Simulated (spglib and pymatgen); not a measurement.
Space group P-3m1 (No. 164); a = 4.190 Å, b = 4.190 Å, c = 10.087 Å, α = 90.00°, β = 90.00°, γ = 120.00°

```json
[
 {"atom": "Gd", "site": "2d", "symmetry": "3m.", "x": "0.3333", "y": "0.6667", "z": "0.1600"},
 {"atom": "Ge", "site": "1a", "symmetry": "-3m.", "x": "0.0000", "y": "0.0000", "z": "0.0000"},
 {"atom": "Br", "site": "2d", "symmetry": "3m.", "x": "0.6667", "y": "0.3333", "z": "0.3340"}
]
```

### Question
Compute the powder pattern for Fe Kα radiation (λ = 1.93735 Å).

### Answer
Simulated powder pattern, Fe Kα, λ = 1.93735 Å (kinematic, ideal powder, no thermal factors, no anomalous dispersion; the 30 strongest lines at most, above 1 %, up to 2θ = 90°):

```tsv
2θ (°)	I/Imax (%)	hkl
11.02	44	(0001)
22.15	7.3	(0002)
30.97	14	(1 0 -1 0)
32.96	10	(0 1 -1 1)+(1 0 -1 1)
38.40	100	(0 1 -1 2)+(1 0 -1 2)
45.18	2.7	(0004)
46.25	8.2	(0 1 -1 3)+(1 0 -1 3)
55.09	33	(1 1 -2 0)
55.78	33	(1 0 -1 4)+(0 1 -1 4)
56.36	5.3	(1 1 -2 1)
60.09	3.2	(1 1 -2 2)
64.54	1.8	(2 0 -2 0)
65.71	1.6	(2 0 -2 1)+(0 2 -2 1)
66.65	2.8	(1 0 -1 5)+(0 1 -1 5)
69.14	19	(2 0 -2 2)+(0 2 -2 2)
70.37	5.3	(0006)
73.90	4.1	(1 1 -2 4)
74.70	2.1	(2 0 -2 3)+(0 2 -2 3)
78.84	2.4	(0 1 -1 6)+(1 0 -1 6)
82.26	11	(0 2 -2 4)+(2 0 -2 4)
89.88	1.6	(2 1 -3 0)
```

Structure: Materials Project mp-1206452, relaxed with DFT. By spglib and pymatgen, symprec 0.01 Å.
